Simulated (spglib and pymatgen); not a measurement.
Simulated powder pattern, Co Kα, λ = 1.79026 Å (kinematic, ideal powder, no thermal factors, no anomalous dispersion; the 14 strongest lines at most, above 1 %, up to 2θ = 90°):

```tsv
2θ (°)	I/Imax (%)
24.74	23
36.57	8.9
37.91	13
40.24	54
45.80	100
48.02	23
50.75	57
52.81	8.5
57.25	5.1
65.06	5.7
72.45	28
74.61	19
80.37	5.3
88.35	13
```

### Question
To which candidate does the pattern belong?
(A) Ho(CoGe)2, I4/mmm (No. 139), a = b = 3.9109 Å, c = 10.0261 Å, α = β = γ = 90.00°
(B) HoCoC2, Amm2 (No. 38), a = 3.5279 Å, b = 4.4655 Å, c = 5.9512 Å, α = β = γ = 90.00°
(C) Ho2Ga3Cu, P3m1 (No. 156), a = b = 4.3220 Å, c = 7.1595 Å, α = β = 90.00°, γ = 120.00°
(D) Ho2Ga8Co, P4/mmm (No. 123), a = b = 4.1777 Å, c = 10.9986 Å, α = β = γ = 90.00°

### Answer
D, Ho2Ga8Co, P4/mmm (No. 123), a = b = 4.1777 Å, c = 10.9986 Å, α = β = γ = 90.00°

Other candidates: Ho(CoGe)2, DFT-relaxed, Materials Project mp-4415; Ho2Ga3Cu, DFT-relaxed, Materials Project mp-1224004; HoCoC2, DFT-relaxed, Materials Project mp-9241.

Structure: Materials Project mp-4513, relaxed with DFT. (spglib and pymatgen; tolerance 0.01 Å.)
